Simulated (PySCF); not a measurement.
Gas-phase reaction: 2 InCl + 3 Br2 → 2 InBr3 + 2 Cl

Energies from PySCF, thermal terms from the rigid-rotor harmonic-oscillator model, ideal gas at 1 bar. † marks an energy on the PBE0/def2-TZVP geometry and frequencies; other levels use their own. Open shells (unrestricted): Cl (multiplicity 2); the rest are closed-shell singlets. Spin-orbit splitting is ignored; it lowers the true energy and changes the entropy of Cl. B3LYP is the form with VWN-RPA correlation. In: scalar-relativistic def2 core potential, no spin-orbit coupling. Br: all electrons, no relativistic terms.

PBE0/def2-SVP† gives ΔH°(298 K) = -227 kJ.

**Question.** What do B3LYP/def2-TZVP†, PBE0/def2-TZVP, PBE/def2-SVP give?

**Answer.** B3LYP/def2-TZVP†: -158 kJ; PBE0/def2-TZVP: -212 kJ; PBE/def2-SVP: -144 kJ. For scale, ΔH°(298 K) is -227 kJ at this level, -225 kJ at ωB97M-V/def2-TZVP†, and runs from -437 to 37 kJ over the 18 levels computed.
